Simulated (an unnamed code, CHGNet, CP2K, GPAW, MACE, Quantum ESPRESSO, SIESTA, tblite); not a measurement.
# BaH9IO5 (P-1) (64 atoms) in GPAW

Aim: run BaH9IO5 (P-1) (64 atoms) in GPAW and see how near its forces come to a plane-wave reference.

Calculated with GPAW 26.7.0; the method is named at each step.

### 1. The structure

The cell holds 64 atoms: 4 Ba, 36 H, 4 I and 20 O. Its edges and angles: a = 12.562 Å, b = 8.061 Å, c = 8.118 Å, α = 90.5°, β = 106.9°, γ = 91.0°. It derives from BaH9IO5 (P-1), repeated 2×1×1. BaH9IO5, space group P-1, structure from the Crystallography Open Database, 2 x 1 x 1 conventional cells; every coordinate displaced by a Gaussian of 0.03 Å; bonds to H set to neutron lengths (C-H 1.089, N-H 1.015, O-H 0.983, B-H 1.19 Å) where the listed ones are shorter. Then every atom was moved at random, 0.02 Å r.m.s. a Cartesian component (hydrogen 0.6 of that).

The yardstick, on the same geometry:

| Quantity | Value |
| --- | --- |
| method | Kohn-Sham DFT, PBE, SSSP efficiency 1.3.0 pseudopotentials, plane waves (Quantum ESPRESSO 7.5); sssp-pbe-1.3.0-efficiency, cutoffs 60/480 Ry, Γ point |
| r.m.s. force component | 1.327 eV/Å |
| longest force | 5.605 eV/Å |
| pressure | 2.584 GPa |
| gap (highest filled to lowest empty level) | 3.549 eV |
| time | 2 min on 2 MPI ranks of Arm Neoverse V2, shared host |
| CPU time | 3.9 min |

### 2. PBE, LCAO dzp, h 0.18 Å

Method: Kohn-Sham DFT, PBE, PAW, atomic orbitals (dzp).

File run.py:

```python
import numpy as np
from ase.io import read
from gpaw import GPAW, FermiDirac

atoms = read("structure.xyz")
atoms.calc = GPAW(
    mode="lcao",
    basis="dzp",
    h=0.18,
    xc="PBE",
    kpts={"size": (1, 1, 1), "gamma": True},
    occupations=FermiDirac(0.05),
    maxiter=200,
    symmetry={"point_group": False},
    txt="gpaw.txt",
)
energy = atoms.get_potential_energy(force_consistent=True)
forces = atoms.get_forces()
print(f"energy {energy:.6f} eV")
print("forces (eV/A)")
for i, (a, f) in enumerate(zip(atoms, forces)):
    print(f"{i:4d} {a.symbol:2s} {f[0]:10.5f} {f[1]:10.5f} {f[2]:10.5f}")
print(f"Fermi level {atoms.calc.get_fermi_level():.4f} eV")
for k in range(len(atoms.calc.get_ibz_k_points())):
    for s in range(atoms.calc.get_number_of_spins()):
        e = atoms.calc.get_eigenvalues(kpt=k, spin=s)
        n = np.searchsorted(e, atoms.calc.get_fermi_level())
        print(f"k {k} spin {s} levels about the Fermi level:", np.round(e[max(n - 6, 0):n], 4).tolist(), "|", np.round(e[n:n + 6], 4).tolist())
```

File structure.xyz:

```xyz
64
Lattice="12.56200 0.00000 0.00000 -0.13646 8.05984 0.00000 -2.35585 -0.10649 7.76792" Properties=species:S:1:pos:R:3 pbc="T T T"
Ba 0.43450 0.23406 2.14006
Ba 3.37535 7.65747 5.55787
H -0.30478 1.32444 7.43374
H 4.06334 6.68160 0.38249
H 1.62659 2.21407 4.61282
H 2.08960 5.72326 3.20652
H 0.07143 6.65472 5.23589
H 3.61781 1.25376 2.58283
H 0.61925 1.31377 5.29586
H 3.15563 6.63521 2.39695
H -0.39249 6.61573 7.31622
H 4.14209 1.37429 0.46421
H 2.47214 2.42783 1.33119
H 1.32748 5.61242 6.44761
H -1.01654 2.29111 6.39517
H 4.79996 5.71801 1.28520
H 0.84566 5.76309 0.06595
H 2.96057 2.17078 7.68830
H -0.65130 5.81219 4.19778
H 4.42737 2.10564 3.64432
I 0.32238 3.94628 2.22085
I 3.45904 3.96440 5.57340
O 1.34567 1.28825 4.67038
O 2.44759 6.63057 3.13490
O -0.67282 1.33271 6.53670
O 4.43281 6.56350 1.26027
O 2.70805 1.49094 1.23859
O 1.16477 6.53524 6.62596
O -0.48101 6.69883 4.42290
O 4.28659 1.23227 3.31007
O -1.33232 6.61696 7.72613
O 5.13296 1.26729 0.00256
Ba 6.72415 0.25180 2.16313
Ba 9.61420 7.74544 5.62561
H 5.98267 1.31144 7.35319
H 10.32953 6.62244 0.31250
H 7.91412 2.15505 4.63186
H 8.38883 5.77634 3.17413
H 6.47724 6.69303 5.21033
H 9.93171 1.24677 2.59899
H 6.91939 1.32731 5.31978
H 9.41917 6.67927 2.42802
H 5.92510 6.61944 7.28072
H 10.45674 1.30568 0.46561
H 8.75121 2.38838 1.41050
H 7.56272 5.62901 6.44846
H 5.17357 2.20773 6.42733
H 11.10639 5.68553 1.31992
H 7.12145 5.81478 0.10549
H 9.24373 2.18991 7.69832
H 5.68595 5.84906 4.19499
H 10.71571 2.15028 3.58660
I 6.58600 3.95941 2.13874
I 9.75951 3.98345 5.55911
O 7.61253 1.31993 4.69990
O 8.70924 6.73469 3.11835
[... 4 atom lines left out ...]
O 5.74201 6.83518 4.41264
O 10.52410 1.23679 3.35046
O 4.97309 6.71323 7.70531
O 11.39170 1.38449 0.10207
```

Run with:

```bash
$ OMP_NUM_THREADS=1 python run.py > output.txt
```

Log:

```text
energy -298.925569 eV
forces (eV/A)
   0 Ba    0.10835    0.16857    0.29772
   1 Ba   -0.31839    0.13497    0.20576
   2 H     1.10509    0.01767    2.27019
   3 H    -1.20283    0.21147   -3.00066
   4 H     0.53943    1.27035   -0.08959
   5 H    -0.17608   -0.91226   -0.23593
   6 H     1.20619   -0.08392    1.30670
   7 H    -1.05434    0.67924   -1.33556
   8 H    -1.63771   -0.04302    1.71416
   9 H    -0.07791   -0.48105    0.11700
  10 H     0.60355   -0.03314   -0.11647
  11 H     0.73135   -0.37518   -0.38588
  12 H    -0.17922    1.04927    0.25024
  13 H     0.35433   -1.90460   -0.28996
  14 H     0.20325   -0.89175    0.18637
  15 H     1.57134   -3.80830    0.20156
  16 H    -0.22225   -0.62613    0.20475
  17 H     0.10962   -1.16279   -0.15566
  18 H    -0.58380   -3.34687   -0.88909
  19 H     0.04400    2.39548    0.56016
  20 I     0.08693   -0.00388    0.04780
  21 I     0.03572   -0.03092   -0.00844
  22 O     1.15231   -1.29389   -1.53363
  23 O     0.32233    1.29803   -0.20268
[...]
56 O    -1.77129   -1.17123   -5.94559
  57 O    -2.62179    5.51216   -1.18526
  58 O    -0.61207    0.39030    0.17891
  59 O    -0.23780    1.69195   -0.03314
  60 O     1.75261   -1.44821    1.22640
  61 O     2.04387   -1.87533    2.60067
  62 O    -0.32551   -1.77236    0.13000
  63 O     1.01608   -2.72672   -0.33271
Fermi level 3.2102 eV
k 0 spin 0 levels about the Fermi level: [0.8106, 0.9462, 0.9544, 1.0894, 1.3397, 1.4856] | [5.0733, 6.4864, 6.584, 6.6918, 6.7892, 6.814]
```

gpaw.txt:

```text
Input parameters:
  mode=LCAO(),
  basis={'default': 'dzp'},
  h=0.18,
  kpts=MonkhorstPack(size=(1, 1, 1), gamma=True),
  maxiter=200,
  occupations=Occupations(name='fermi-dirac', width=0.05, fixmagmom=False),
  symmetry=Symmetry(point_group=False),
  xc=XC(name='PBE')
Unit cell  # Å
| periodic |         x |         y |        z |   lengths |     angles |
|----------|-----------|-----------|----------|-----------|------------|
|      yes | 12.562000 |  0.000000 | 0.000000 | 12.562000 |  90.470016 |
|      yes | -0.136460 |  8.059840 | 0.000000 |  8.060995 | 106.869974 |
|      yes | -2.355850 | -0.106490 | 7.767920 |  8.118002 |  90.969974 |
Number of symmetries: 1
Symmetry operations  # r_c * U_cc + t_c -> r_c
|   | kind |            matrix            |
|---|------|------------------------------|
| 0 |  E   |  1, 0, 0,  0, 1, 0,  0, 0, 1 |
BZ-sampling:
  Number of BZ points: 1
  Number of IBZ points: 1
  Monkhorst-Pack size: [1, 1, 1]
  Monkhorst-Pack shift: [0, 0, 0]
[... lines left out ...]
Reference energy: -1700541.244573  # eV
eigensolver:
density mixing:
  MSR1-Mixer
occupation numbers:
  Fermi-Dirac:
    width: 0.0500  # eV
FastPoissonSolver using
    Stencil: 12*3+1=37 point O(h^6) finite-difference Laplacian
xc functional:
  name: PBE with 2 nearest neighbor stencil
interpolation: tri-quintic # 5. degree polynomial
convergence criteria:
- Maximum [total energy] change in last 3 cyles: 0.0005 eV / valence electron
- Maximum integral of absolute [dens]ity change: 0.0001 electrons / valence electron
- Maximum integral of absolute [eigenst]ate change: 4e-08 eV^2 / valence electron
maximum number of iterations: 200
SCF iterations
|iter     |      energy | eigst |  dens |
|---------|-------------|-------|-------|
|iter:   1| -313.764762 |      c|       |
|iter:   2| -309.801802 |      c| -0.92 |
|iter:   3| -298.835992 |      c| -0.96 |
|iter:   4| -298.907613 |      c| -1.49 |
|iter:   5| -298.928257c|      c| -1.80 |
|iter:   6| -298.925755c|      c| -2.83 |
|iter:   7| -298.925569c|      c| -3.16 |
|iter:   8| -298.925570c|      c| -3.52 |
|iter:   9| -298.925569c|      c| -4.24c|
Converged in 9 steps
Energy contributions relative to reference atoms: (reference = -1700541.244573)
Energy contributions:
  Kinetic:         354.681845
  Coulomb:        -364.817141
  Zero:              4.883044
  External:          0.000000
  Xc:             -293.673316
  Entropy:          -0.000000
  Spinorbit:         0.000000
  ----------------------------
  Free energy:    -298.925569
  Extrapolated:   -298.925569
dipole moment: (-0.208681, -0.714905, 0.062947)  # |e|*Ang
Fermi level: 3.210
Eigenvalues  # (at kpt = [0.000, 0.000, 0.000])
| band index |      eig [eV] | occ [0-2] |
|------------|---------------|-----------|
|          0 |       -24.774 |     2.000 |
|        ... |               |           |
|        104 |         0.730 |     2.000 |
|        105 |         0.764 |     2.000 |
[...]
|        119 |         6.912 |     0.000 |
|        ... |               |           |
|        138 |         8.832 |     0.000 |
Gap: 3.588 eV
Transition (v -> c):
  (s=0, k=0, n=111, [0.00, 0.00, 0.00]) -> (s=0, k=0, n=112, [0.00, 0.00, 0.00])
No difference between direct/indirect transitions
```

Hardware: 1 thread of Arm Neoverse V2, shared host.

Banners, paths, timers and routine set-up lines are dropped from the logs unmarked, and long logs keep their key lines alone; longer cuts are marked.

Against the reference:

* r.m.s. force component: 1.582 eV/Å
* r.m.s. difference of force components: 421.6 meV/Å
* longest difference of force vectors: 1191 meV/Å
* force difference over r.m.s. force: 31.77 %
* slope of forces against the reference's: 1.161
* correlation of force components: 0.9732
* gap (highest filled to lowest empty level): 3.588 eV
* gap difference: 0.0392 eV

This run lies far from the reference in forces at the same functional.

Length of the force difference by element (eV/Å):

```
element  atoms   mean   most
     Ba      4  0.069  0.076
      H     36   0.69   0.99
      I      4  0.045  0.055
      O     20   0.89    1.2
```

Levels nearest the highest filled one (eV from it): -0.68, -0.54, -0.53, -0.40, -0.15, 0.00, 3.59, 5.00, 5.10, 5.21, 5.30, 5.33.

Local excerpt of 10 atoms (numbers count through the whole input) about H48, picked at random; x, y, z are measured from there.

```
atom      x      y      z  distance (Å)     Fx     Fy  Fz (eV/Å)
 H48   0.00   0.00   0.00          0.00   1.95  -5.25       0.32
 O58  -0.31   0.85  -0.03          0.90  -2.62   5.51      -1.19
 H36  -0.78   0.94  -1.01          1.58   0.30  -0.12       0.83
 H42  -1.69   0.99   1.11          2.25   0.81  -0.10      -0.65
 H17   2.30   0.08  -1.25          2.62  -0.22  -0.63       0.20
 I21   1.78  -1.74   0.90          2.65   0.09   0.00       0.05
 H46  -1.19   0.05  -2.64          2.89   0.40  -1.80      -0.29
 O60  -1.43   0.95  -2.43          2.98  -0.24   1.69      -0.03
 H19   0.80   0.13   2.88          2.99  -0.58  -3.35      -0.89
 O31   2.48   1.04  -1.36          3.01   0.00   0.60      -0.25
```

Atoms are counted from 1 here, from 0 in the log.

Forces lie 32 % from the reference's.

### 3. RPBE, LCAO dzp, h 0.18 Å

Method: Kohn-Sham DFT, RPBE, PAW, atomic orbitals (dzp).

run.py: that of step 2 with these lines changed.

```diff
@@ -9,3 +9,3 @@
     h=0.18,
-    xc="PBE",
+    xc="RPBE",
     kpts={"size": (1, 1, 1), "gamma": True},
```

structure.xyz is that of step 2.

Log:

```text
energy -286.593606 eV
forces (eV/A)
   0 Ba    0.11925    0.21938    0.29246
   1 Ba   -0.33226    0.08865    0.21782
   2 H     1.05814    0.05588    2.15865
   3 H    -1.15830    0.16103   -2.89484
   4 H     0.49024    1.18930   -0.06739
   5 H    -0.11824   -0.83770   -0.26393
   6 H     1.13547   -0.11567    1.20848
   7 H    -0.98021    0.71746   -1.25077
   8 H    -1.52762   -0.00942    1.62247
   9 H    -0.17408   -0.51978    0.20121
  10 H     0.50148   -0.06585   -0.06783
  11 H     0.81673   -0.35522   -0.43028
  12 H    -0.14203    0.98696    0.23665
  13 H     0.32601   -1.84153   -0.26905
  14 H     0.24808   -0.95159    0.21698
  15 H     1.51398   -3.73253    0.17843
  16 H    -0.17928   -0.54047    0.18330
  17 H     0.07518   -1.24328   -0.14000
  18 H    -0.55183   -3.26143   -0.84260
  19 H     0.01148    2.31618    0.50452
  20 I     0.08399   -0.01310    0.05069
  21 I     0.04609   -0.01926   -0.01027
  22 O     1.09460   -1.18274   -1.47348
  23 O     0.35144    1.19469   -0.26142
[...]
56 O    -1.77549   -1.08101   -5.85549
  57 O    -2.62292    5.40774   -1.24605
  58 O    -0.65241    0.48010    0.20391
  59 O    -0.20362    1.59161   -0.06333
  60 O     1.80927   -1.58321    1.25316
  61 O     2.02770   -1.77264    2.57798
  62 O    -0.26780   -1.90025    0.12344
  63 O     0.96195   -2.62182   -0.33949
Fermi level 3.3956 eV
k 0 spin 0 levels about the Fermi level: [0.9763, 1.1047, 1.1186, 1.2549, 1.4993, 1.6432] | [5.4429, 6.7488, 6.8846, 6.9793, 7.0636, 7.1072]
```

gpaw.txt:

```text
Input parameters:
  mode=LCAO(),
  basis={'default': 'dzp'},
  h=0.18,
  kpts=MonkhorstPack(size=(1, 1, 1), gamma=True),
  maxiter=200,
  occupations=Occupations(name='fermi-dirac', width=0.05, fixmagmom=False),
  symmetry=Symmetry(point_group=False),
  xc=XC(name='RPBE')
Unit cell  # Å
| periodic |         x |         y |        z |   lengths |     angles |
[... lines left out ...]
  Fermi-Dirac:
[... lines left out ...]
convergence criteria:
- Maximum [total energy] change in last 3 cyles: 0.0005 eV / valence electron
[... lines left out ...]
Converged in 9 steps
[... lines left out ...]
  Free energy:    -286.593606
  Extrapolated:   -286.593606
dipole moment: (-0.205842, -0.721189, 0.067208)  # |e|*Ang
Fermi level: 3.396
Eigenvalues  # (at kpt = [0.000, 0.000, 0.000])
| band index |      eig [eV] | occ [0-2] |
|------------|---------------|-----------|
|          0 |       -24.737 |     2.000 |
|        ... |               |           |
|        104 |         0.895 |     2.000 |
|        105 |         0.933 |     2.000 |
[...]
|        119 |         7.191 |     0.000 |
|        ... |               |           |
|        138 |         9.106 |     0.000 |
Gap: 3.800 eV
Transition (v -> c):
  (s=0, k=0, n=111, [0.00, 0.00, 0.00]) -> (s=0, k=0, n=112, [0.00, 0.00, 0.00])
No difference between direct/indirect transitions
```

Numbers from this run, and their distance from the reference:

| Quantity | Value |
| --- | --- |
| r.m.s. force component | 1.549 eV/Å |
| r.m.s. difference of force components | 364.9 meV/Å |
| longest difference of force vectors | 1054 meV/Å |
| force difference over r.m.s. force | 27.5 % |
| slope of forces against the reference's | 1.144 |
| correlation of force components | 0.9796 |
| gap (highest filled to lowest empty level) | 3.8 eV |
| gap difference | 0.2512 eV |

Against the first run (32 %), the force difference from the reference is 27 %; another functional landing nearer a PBE reference means that errors partly cancel.

### 4. PBE, LCAO szp(dzp), h 0.18 Å

Method: Kohn-Sham DFT, PBE, PAW, atomic orbitals (szp(dzp)).

run.py: that of step 3 with these lines changed.

```diff
@@ -7,5 +7,5 @@
     mode="lcao",
-    basis="dzp",
+    basis="szp(dzp)",
     h=0.18,
-    xc="RPBE",
+    xc="PBE",
     kpts={"size": (1, 1, 1), "gamma": True},
```

structure.xyz is that of step 3.

Log:

```text
energy -277.516677 eV
forces (eV/A)
   0 Ba    0.01547    0.00807    0.35221
   1 Ba   -0.25684    0.32759    0.17284
   2 H     1.83241    0.11666    4.08092
   3 H    -1.98145    0.28509   -4.94439
   4 H     1.00956    3.01931   -0.09266
   5 H    -0.80800   -2.59975   -0.21099
   6 H     2.28241   -0.32286    2.87496
   7 H    -2.31046    0.85955   -2.71995
   8 H    -3.11233    0.15123    2.98699
   9 H     1.07416   -0.56482   -1.08008
  10 H     2.31201   -0.19394   -0.85368
  11 H    -0.58579   -0.14172    0.23420
[...]
59 O    -0.58277    3.38466    0.27208
  60 O     0.94431    0.37421    0.60180
  61 O     2.93639   -3.86647    3.77345
  62 O    -1.52162   -0.01900    0.53198
  63 O     2.47722   -4.58027   -0.71873
Fermi level 3.3602 eV
k 0 spin 0 levels about the Fermi level: [1.1692, 1.3111, 1.3222, 1.4705, 1.7295, 1.8681] | [5.6186, 6.69, 6.8735, 7.0061, 7.0975, 7.2372]
```

gpaw.txt:

```text
Input parameters:
  mode=LCAO(),
  basis={'default': 'szp(dzp)'},
  h=0.18,
  kpts=MonkhorstPack(size=(1, 1, 1), gamma=True),
  maxiter=200,
  occupations=Occupations(name='fermi-dirac', width=0.05, fixmagmom=False),
  symmetry=Symmetry(point_group=False),
  xc=XC(name='PBE')
[... lines left out ...]
  Fermi-Dirac:
[... lines left out ...]
convergence criteria:
- Maximum [total energy] change in last 3 cyles: 0.0005 eV / valence electron
[... lines left out ...]
Converged in 9 steps
[... lines left out ...]
  Free energy:    -277.516677
[... lines left out ...]
Fermi level: 3.360
[... lines left out ...]
|          0 |       -24.696 |     2.000 |
|        ... |               |           |
|        104 |         1.077 |     2.000 |
|        105 |         1.120 |     2.000 |
[...]
|        119 |         7.345 |     0.000 |
|        ... |               |           |
|        138 |         9.627 |     0.000 |
Gap: 3.750 eV
Transition (v -> c):
  (s=0, k=0, n=111, [0.00, 0.00, 0.00]) -> (s=0, k=0, n=112, [0.00, 0.00, 0.00])
No difference between direct/indirect transitions
```

Compared with the plane-wave run:

```
r.m.s. force component                           : 2.408 eV/Å
r.m.s. difference of force components            : 1494 meV/Å
longest difference of force vectors              : 3918 meV/Å
force difference over r.m.s. force               : 112.6 %
slope of forces against the reference's          : 1.513
correlation of force components                  : 0.8338
gap (highest filled to lowest empty level) : 3.751 eV
gap difference                                   : 0.202 eV
```

This is a coarse setting, run to see what it loses.

Against the first run (32 %), the force difference from the reference is 113 %, with 424 basis functions against 608: the smaller basis costs accuracy.

(Continued in part 2 of 2.)

[Also dropped from logs without a mark: logging warnings of Python, and SIESTA's first energy breakdown and zero terms.]

[Logs are printed without paths, hosts, clocks, repeated set-up lines and the standing remarks that a program may print on its own settings, such as how far it seeks lower states.]

[Hosts, paths, dates, database ids (printed as entryN), source tags and the programs' standing remarks are cut or masked in the printed files.]
